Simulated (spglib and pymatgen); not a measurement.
# Sr(SnHg)2 in C2/m

Space group C2/m (No. 12); a = 12.8849 Å, b = 4.9506 Å, c = 10.1160 Å, α = γ = 90.00°, β = 118.10°

```tsv
atom	site	symmetry	x	y	z
Sr	4i	m	0.1746	0.0000	0.7164
Sn	4i	m	0.1252	0.0000	0.0578
Sn	4i	m	0.0614	0.5000	0.4097
Hg	4i	m	0.1555	0.0000	0.3576
Hg	4i	m	0.3909	0.0000	0.0917
```

How many optical modes are there at Γ, of which symmetry, and which show in IR and Raman spectra?

Point group 2/m, 10 atoms in the primitive cell, 30 modes. Γ = 10Ag + 5Bg + 5Au + 10Bu. Acoustic: Au + 2Bu. IR active: 4Au + 8Bu. Raman active: 10Ag + 5Bg. Silent: none. (Labels as in phonopy's character tables, standard setting.)

Structure: Materials Project mp-1078257, relaxed with DFT. By spglib and pymatgen, symprec 0.01 Å.
